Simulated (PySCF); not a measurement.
Gas-phase reaction: 2 Ge₃H₈ + 3 GeH₃F → GeHF₃ + 4 Ge₂H₆

Method: PySCF energies plus ideal-gas RRHO corrections (1 bar). † marks an energy on the PBE0/def2-TZVP geometry and frequencies. All species are closed-shell singlets. B3LYP is the form with VWN-RPA correlation. Ge: all electrons, no relativistic terms. GeHF₃: computed as isolated molecules; such fragments, hydroxides, amides, oligomers or adducts are transient or little studied in the gas. The harmonic model lacks anharmonicity and excited electronic states, which grow with temperature; levels with a mode under 35 cm⁻¹ are left out. Internal rotation in Ge₃H₈, Ge₂H₆ is treated as a harmonic vibration of one conformer, which makes the entropy rough.

ΔH° and ΔS° at 298 K: B3LYP/def2-TZVP† -26 kJ, -35 J/K; BLYP/def2-TZVP† -25 kJ, -35 J/K; HF/def2-TZVP† -24 kJ, -35 J/K; PBE/def2-TZVP† -30 kJ, -35 J/K.

### Question
With the heat capacities included, give log10 K (1 bar) at 1200, 1600, 1800, 2000, 2500 K from B3LYP/def2-TZVP†, BLYP/def2-TZVP†, HF/def2-TZVP†, PBE/def2-TZVP†.

### Answer
```json
[
 {"T (K)": "1200", "B3LYP/def2-TZVP†": "-0.6", "BLYP/def2-TZVP†": "-0.6", "HF/def2-TZVP†": "-0.7", "PBE/def2-TZVP†": "-0.4"},
 {"T (K)": "1600", "B3LYP/def2-TZVP†": "-0.9", "BLYP/def2-TZVP†": "-0.9", "HF/def2-TZVP†": "-0.9", "PBE/def2-TZVP†": "-0.7"},
 {"T (K)": "1800", "B3LYP/def2-TZVP†": "-0.9", "BLYP/def2-TZVP†": "-1.0", "HF/def2-TZVP†": "-1.0", "PBE/def2-TZVP†": "-0.8"},
 {"T (K)": "2000", "B3LYP/def2-TZVP†": "-1.0", "BLYP/def2-TZVP†": "-1.0", "HF/def2-TZVP†": "-1.1", "PBE/def2-TZVP†": "-0.9"},
 {"T (K)": "2500", "B3LYP/def2-TZVP†": "-1.1", "BLYP/def2-TZVP†": "-1.2", "HF/def2-TZVP†": "-1.2", "PBE/def2-TZVP†": "-1.0"}
]
```
